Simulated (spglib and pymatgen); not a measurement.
Space group Pnma (No. 62); a = 6.900 Å, b = 4.395 Å, c = 7.710 Å, α = 90.00°, β = 90.00°, γ = 90.00°

```tsv
atom	site	symmetry	x	y	z
Dy	4c	.m.	0.4715	0.2500	0.3187
Al	4c	.m.	0.1433	0.7500	0.4357
Pt	4c	.m.	0.2272	0.2500	0.6165
```

The cell is strained by -2 % along [110]; perpendicular directions and fractional coordinates are kept.

Question: Which space group has the crystal after this change?

Answer: Monoclinic, point group 2/m (order 4, from 8), Pearson symbol mP12. Sites in one of the equivalent settings:

Space group P2₁/c (No. 14); a = 4.370 Å, b = 7.710 Å, c = 6.802 Å, α = γ = 90.00°, β = 91.05°

| atom | site | symmetry | x | y | z |
|---|---|---|---|---|---|
| Dy | 4e | 1 | 0.7500 | 0.1813 | 0.0285 |
| Al | 4e | 1 | 0.2500 | 0.0643 | 0.3567 |
| Pt | 4e | 1 | 0.2500 | 0.3836 | 0.2272 |

The structure is the DFT-relaxed one (GGA, GGA+U or r2SCAN) of Materials Project entry mp-1103319. (spglib and pymatgen; tolerance 0.01 Å.)
